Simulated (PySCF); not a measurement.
Gas-phase reaction: SeO2 + 2 OH = H2Se + 2 O2

Computed with PySCF and rigid-rotor harmonic-oscillator thermochemistry at 1 bar. † marks an energy on the PBE0/def2-TZVP geometry and frequencies; other levels use their own. CCSD(T) freezes the core. 6-31G* has spherical d functions here. Open shells (unrestricted): OH (multiplicity 2, electronic degeneracy 4), O2 (multiplicity 3); the rest are closed-shell singlets. Spin-orbit splitting is ignored; it lowers the true energy and changes the entropy of OH. Se: all electrons, no relativistic terms. CCSD(T) isn't extrapolated to the basis-set limit; its ΔH°(298 K) is -48.9 kJ in def2-SVP and 51.0 kJ in def2-TZVPP. The harmonic model lacks anharmonicity and excited electronic states, which grow with temperature; levels with a mode under 35 cm⁻¹ are left out. Warning, large T1 diagnostic: SeO2 (CCSD(T)/def2-SVP†, CCSD(T)/def2-TZVPP†).

ΔH° and ΔS° at 298 K: CCSD(T)/def2-SVP† -49 kJ, -1 J/K; CCSD(T)/def2-TZVPP† 51 kJ, -1 J/K; HF/6-31G* -75 kJ, 0 J/K; HF/def2-TZVP† -4 kJ, -1 J/K.

With the heat capacities included, give log10 K (1 bar) at 600, 800, 1400, 2000, 2500 K from CCSD(T)/def2-SVP†, CCSD(T)/def2-TZVPP†, HF/6-31G*, HF/def2-TZVP†.


| T (K) | CCSD(T)/def2-SVP† | CCSD(T)/def2-TZVPP† | HF/6-31G* | HF/def2-TZVP† |
|---|---|---|---|---|
| 600 | 4.1 | -4.6 | 6.4 | 0.2 |
| 800 | 3.0 | -3.5 | 4.7 | 0.0 |
| 1400 | 1.5 | -2.2 | 2.5 | -0.2 |
| 2000 | 0.9 | -1.7 | 1.6 | -0.2 |
| 2500 | 0.7 | -1.4 | 1.2 | -0.3 |
